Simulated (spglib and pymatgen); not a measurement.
A powder of CaHBr is tetragonal.

Simulated powder pattern, Cu Kα, λ = 1.54184 Å (kinematic, ideal powder, no thermal factors, no anomalous dispersion; the 18 strongest lines at most, above 1 %, up to 2θ = 90°):

| 2θ (°) | I/Imax (%) |
|---|---|
| 21.47 | 30 |
| 25.59 | 26 |
| 31.80 | 100 |
| 33.01 | 66 |
| 39.72 | 26 |
| 46.96 | 4.4 |
| 47.38 | 24 |
| 50.07 | 32 |
| 52.57 | 10 |
| 54.62 | 6.7 |
| 58.20 | 33 |
| 69.25 | 7.2 |
| 71.40 | 21 |
| 77.63 | 7.9 |
| 78.22 | 6.6 |
| 78.89 | 9.7 |
| 82.91 | 5.7 |
| 86.97 | 6.2 |

### Question
Assign Miller indices and find the cell.

### Answer
Centring P, a = 3.8373 Å, b = 3.8373 Å, c = 8.2788 Å, α = 90.00°, β = 90.00°, γ = 90.00°. Lines: 21.47° (002), 25.59° (101), 31.80° (102), 33.01° (110), 39.72° (112), 46.96° (113), 47.38° (200), 50.07° (104), 52.57° (202), 54.62° (211), 58.20° (212), 69.25° (220), 71.40° (214), 77.63° (116), 78.22° (302), 78.89° (310), 82.91° (312), 86.97° (206). The structure behind the pattern has space group P4/nmm, origin choice 1 (No. 129); the lines alone need not fix it.

The structure is the DFT-relaxed one (GGA, GGA+U or r2SCAN) of Materials Project entry mp-24422. By spglib and pymatgen, symprec 0.01 Å.
